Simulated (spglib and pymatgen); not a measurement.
# Nd5(In2Pt)2: one structure

The cell below is in an arbitrary setting: basis, origin, orientation and order of atoms are not standard.

```cif
data_In8Nd10Pt4
_chemical_formula_sum 'In8 Nd10 Pt4'
_space_group_name_H-M_alt 'P 1'
_space_group_IT_number 1
_cell_length_a 20.38373
_cell_length_b 9.08965
_cell_length_c 20.73209
_cell_angle_alpha 63.996
_cell_angle_beta 48.703
_cell_angle_gamma 111.631
loop_
_space_group_symop_operation_xyz
  'x, y, z'
loop_
_atom_site_label
_atom_site_type_symbol
_atom_site_fract_x
_atom_site_fract_y
_atom_site_fract_z
_atom_site_occupancy
In1 In 0.17167 0.18068 0.93004 1
In2 In 0.09341 0.60242 0.50830 1
In3 In 0.59341 0.74350 0.36722 1
In4 In 0.95190 0.18075 0.92997 1
In5 In 0.81318 0.74343 0.36729 1
In6 In 0.67167 0.32176 0.78896 1
In7 In 0.31318 0.04203 0.06869 1
In8 In 0.45190 0.88215 0.22857 1
Nd1 Nd 0.49968 0.66353 0.94719 1
Nd2 Nd 0.64076 0.49835 0.11237 1
Nd3 Nd 0.88254 0.96209 0.64863 1
Nd4 Nd 0.76540 0.42925 0.18147 1
Nd5 Nd 0.38254 0.96209 0.64863 1
Nd6 Nd 0.12432 0.42583 0.18489 1
Nd7 Nd 0.62432 0.98191 0.62881 1
Nd8 Nd 0.14076 0.94227 0.66845 1
Nd9 Nd 0.26540 0.26065 0.35007 1
Nd10 Nd 0.99968 0.49493 0.11579 1
Pt1 Pt 0.86306 0.24631 0.86441 1
Pt2 Pt 0.40202 0.28527 0.82545 1
Pt3 Pt 0.36306 0.63891 0.47181 1
Pt4 Pt 0.90202 0.67787 0.43285 1
```

Reduce this cell to its standard setting and name the space group.

Orthorhombic, point group mmm, Pearson symbol oP22; the primitive cell holds 22 atoms. Sites, in one of the equivalent choices of origin:

Space group Pbam (No. 55); a = 8.2643 Å, b = 18.6332 Å, c = 3.7846 Å, α = β = γ = 90.00°

| atom | site | symmetry | x | y | z |
|---|---|---|---|---|---|
| Nd | 4g | ..m | 0.1171 | 0.4157 | 0.0000 |
| Nd | 4g | ..m | 0.2418 | 0.2220 | 0.0000 |
| Nd | 2a | ..2/m | 0.0000 | 0.0000 | 0.0000 |
| In | 4h | ..m | 0.4306 | 0.3507 | 0.5000 |
| In | 4h | ..m | 0.2891 | 0.0705 | 0.5000 |
| Pt | 4h | ..m | 0.0195 | 0.3037 | 0.5000 |

Coordinates from mp-1210100 of the Materials Project (computed, not measured). Analysis: spglib and pymatgen, 0.01 Å.
